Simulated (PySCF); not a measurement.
Gas-phase reaction: 4 SiCl3 ⇌ 3 SiCl4 + Si

Method: PySCF energies plus ideal-gas RRHO corrections (1 bar). The comparison is the NASA 1993 polynomial table, which mixes measured and estimated data. After a fit of one offset per element over all species, the range-separated, M06-2X, PBE0/def2-QZVP and CCSD(T)/def2-TZVPP enthalpies, where run, lie to one side of the table for SiCl3 (+68 kJ/mol): a fault of the table's entry, another state or a shared error of the levels is possible; this was not checked at source. † marks an energy on the PBE0/def2-TZVP geometry and frequencies; other levels use their own. 6-31G* has spherical d functions here. Open shells (unrestricted): SiCl3 (multiplicity 2), Si (multiplicity 3); the rest are closed-shell singlets. Spin-orbit splitting is ignored; it lowers the true energy and changes the entropy of Si. B3LYP is the form with VWN-RPA correlation. For this reaction the table lies outside the span of B3LYP, CCSD(T), M06-2X, MP2, PBE0, r2SCAN, ωB97M-V, ωB97X-V in their largest bases here; which side is off was not settled. The table's entry may be an old estimate for SiCl3, SiCl4 (not checked at source).

```csv
level,"ΔH°(298 K), kJ"
table,23.2
B3LYP/6-31G*,-171.6
M06-2X/def2-TZVP†,-187.3
PBE0/def2-QZVP†,(withheld)
r2SCAN/def2-TZVP†,-154.1
ωB97M-V/def2-TZVP†,(withheld)
ωB97X-V/def2-TZVP†,(withheld)
```

Problem. What belongs in the gaps?

Solution. 
- PBE0/def2-QZVP†, ΔH°(298 K), kJ: -171.0
- ωB97M-V/def2-TZVP†, ΔH°(298 K), kJ: -248.3
- ωB97X-V/def2-TZVP†, ΔH°(298 K), kJ: -231.2
